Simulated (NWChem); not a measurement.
System: CH$_{3}$FSSe; SMILES CS[Se]F

```xyz
7

Se     0.3774    -0.7821     0.1587
F     -1.1995    -1.5002    -0.3165
S      0.2549     1.2395    -0.6043
C     -0.6229     2.1840     0.7109
H     -1.6391     1.8056     0.8321
H     -0.6591     3.2226     0.3671
H     -0.0797     2.1297     1.6561
```
Atoms are numbered in this order, from 1.

Computed with NWChem. Medium grid unless said otherwise, to which SCAN and Minnesota functionals are sensitive. Coordinates come from a B3LYP/6-31G* (spherical d) optimisation. Total energies of different functionals are on different scales.

| level | energy (Ha) | highest occupied level (eV) | orbital gap (eV) | dipole (D) | relative time |
|---|---|---|---|---|---|
| B3LYP/def2-SVP | -2939.0087 | -6.56 | 4.87 | 2.69 | 2 |
| PBE/def2-SVP | -2938.2846 | -5.49 | 3.07 | 2.54 | 2 |
| PW6B95/def2-SVP | -2940.5178 | -6.94 | 5.52 | 2.75 | 2 |
| Hartree-Fock/def2-SVP | -2935.8629 | -9.88 | 12.22 | 3.20 | 1 |
| SCAN/def2-SVP | -2939.1480 | -5.88 | 3.43 | 2.71 | 2 |
| M06/def2-SVP | -2938.8010 | -6.96 | 5.50 | 2.83 | 2 |
| LC-BLYP (range parameter 0.33 per bohr)/def2-SVP | -2938.1346 | -9.03 | 9.69 | 2.65 | 6 |

Relative times are rough (shared machine, one core).
